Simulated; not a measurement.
Space group P-6m2 (No. 187); a = b = 3.806 Å, c = 3.486 Å, α = β = 90.00°, γ = 120.00°

```
atom  site  symmetry       x       y       z
----  ----  --------  ------  ------  ------
Mg      1a      -6m2  0.0000  0.0000  0.0000
Se      1f      -6m2  0.6667  0.3333  0.5000
```

### Question
Which lines does a powder of this crystal give with Co Kα radiation (λ = 1.79026 Å)?

### Answer
Simulated powder pattern, Co Kα, λ = 1.79026 Å (kinematic, ideal powder, no thermal factors, no anomalous dispersion; the 30 strongest lines at most, above 1 %, up to 2θ = 90°):

```
2θ (°)  I/Imax (%)         hkl
------  ----------  ----------
29.75           15      (0001)
31.52           68  (1 0 -1 0)
43.89          100  (1 0 -1 1)
56.12           30  (1 1 -2 0)
61.79          7.5      (0002)
64.81           10  (1 1 -2 1)
65.80          8.4  (2 0 -2 0)
71.03           14  (1 0 -1 2)
73.85           22  (2 0 -2 1)
88.27           18  (1 1 -2 2)
```

Cell and atoms are relaxed ones (PBE, not spin-polarised, no dispersion term). This is a model phase: the elements were set into a structure type, and it need not exist. Analysis: spglib and pymatgen, 0.01 Å.
